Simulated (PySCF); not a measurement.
Gas-phase reaction: 4 GeF3 + Ge2H6 + 3 H2 → 6 GeH2F2

Computed with PySCF and rigid-rotor harmonic-oscillator thermochemistry at 1 bar. † marks an energy on the PBE0/def2-TZVP geometry and frequencies; other levels use their own. MP2 and CCSD(T) freeze the core. Open shells (unrestricted): GeF3 (multiplicity 2); the rest are closed-shell singlets. B3LYP is the form with VWN-RPA correlation. Ge: all electrons, no relativistic terms. GeF3, GeH2F2: computed as isolated molecules; such fragments, hydroxides, amides, oligomers or adducts are transient or little studied in the gas. MP2 isn't extrapolated to the basis-set limit; its ΔH°(298 K) is -576.5 kJ in def2-SVP and -557.1 kJ in def2-TZVPP. CCSD(T) isn't extrapolated to the basis-set limit; its ΔH°(298 K) is -587.6 kJ in def2-SVP and -566.0 kJ in def2-TZVPP. The harmonic model lacks anharmonicity and excited electronic states, which grow with temperature; levels with a mode under 35 cm⁻¹ are left out. Internal rotation in Ge2H6 is treated as a harmonic vibration of one conformer, which makes the entropy rough.

```
level                ΔE electronic, kJ  ΔH°(298 K), kJ  ΔS°(298 K), J/K  ΔG°(1000 K), kJ
-------------------  -----------------  --------------  ---------------  ---------------
B3LYP/def2-TZVP†                  -530            -500             -227             -252
CCSD(T)/def2-TZVPP†               -597            -566             -227             -319
M06-2X/def2-TZVP†                 -555            -524             -227             -277
MP2/def2-TZVPP†                   -588            -557             -227             -310
PBE0/def2-QZVP†                   -547            -516             -227             -269
PBE0/def2-SVP†                    -586            -555             -227             -308
PBE0/def2-TZVP                    -544            -513             -227             -266
```
ΔH° is lowest at CCSD(T)/def2-TZVPP† and highest at B3LYP/def2-TZVP†. No reference value is set beside these.
